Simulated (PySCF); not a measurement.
Gas-phase reaction: CH3SiH + CH3SiH3 + C4H10 (isobutane) = 2 (CH3)3SiH

Computed with PySCF (xtb for GFN2) and rigid-rotor harmonic-oscillator thermochemistry at 1 bar. † marks an energy on the PBE0/def2-TZVP geometry and frequencies; other levels use their own. MP2 freezes the core. 6-31G* has spherical d functions here. All species are closed-shell singlets. CH3SiH: computed as isolated molecules; such fragments, hydroxides, amides, oligomers or adducts are transient or little studied in the gas. MP2 isn't extrapolated to the basis-set limit.

```
level              ΔH°(298 K), kJ
-----------------  --------------
GFN2-xTB                     -104
HF/6-31G*                       …
M06-2X/def2-TZVP†               …
MP2/def2-SVP†                   …
PBE/def2-SVP                 -319
PBE0/def2-TZVP               -351
```

**Question.** Fill in the missing entries.

**Answer.** 
- HF/6-31G*, ΔH°(298 K), kJ: -295
- M06-2X/def2-TZVP†, ΔH°(298 K), kJ: -346
- MP2/def2-SVP†, ΔH°(298 K), kJ: -317
